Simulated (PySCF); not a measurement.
Excitations are Tamm–Dancoff values on a coarser integration grid. The basis has no diffuse functions, so Rydberg states are missing or too high.

Cartesian coordinates (Å):
SMILES: [NH2][In]([F])[NH2]
```xyz
8

N      1.7426    -0.5531     0.7358
In     0.0605     0.3695     0.1485
N     -1.8866    -0.1100     0.0871
F      0.3365     2.2971    -0.0862
H      2.5836    -0.0574     0.4721
H      1.8402    -1.5242     0.4749
H     -2.1135    -1.0429    -0.2273
H     -2.4468     0.5548    -0.4293
```
Charge 0, multiplicity 1.

What is the computed HOMO, LUMO, S1 oscillator strength, T1 excitation (TDA), brightest of the four lowest singlets (TDA), dipole moment, HOMO–LUMO gap and S1–T1 gap (TDA) (ωB97X-D3(BJ)/def2-TZVP // PBE0-D3(BJ)/def2-TZVP (PySCF))?


```json
{
 "HOMO": "-9.91 eV",
 "LUMO": "0.58 eV",
 "S1 oscillator strength": "0.063",
 "T1 excitation (TDA)": "4.54 eV",
 "brightest of the four lowest singlets (TDA)": "5.91 eV",
 "dipole_moment": "3.92 D",
 "HOMO–LUMO gap": "10.49 eV",
 "S1–T1 gap (TDA)": "0.81 eV"
}
```
